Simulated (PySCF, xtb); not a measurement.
Au(CNMe) (C2H3AuN), SMILES C[N+]#[C-]->[Au+], charge +1, multiplicity 1.

GFN2-xTB (xtb) at its own geometry gives an orbital gap of 4.38 eV.

Coordinates come from a r2SCAN-D4/def2-SVP optimisation. The multiplicity is an assumed one; other spin states were not compared. The isomer is the one that the SMILES or the coordinates give; other isomers of the formula were not compared. The def2 effective core potentials stand for the cores of Au; spin–orbit coupling is left out.

Problem. What does ωB97X/def2-TZVPD in PySCF give? (An estimate is asked for; the answer gives what the named calculation found.)

Solution. gap 10.51 eV (levels -16.29 and -5.77 eV).
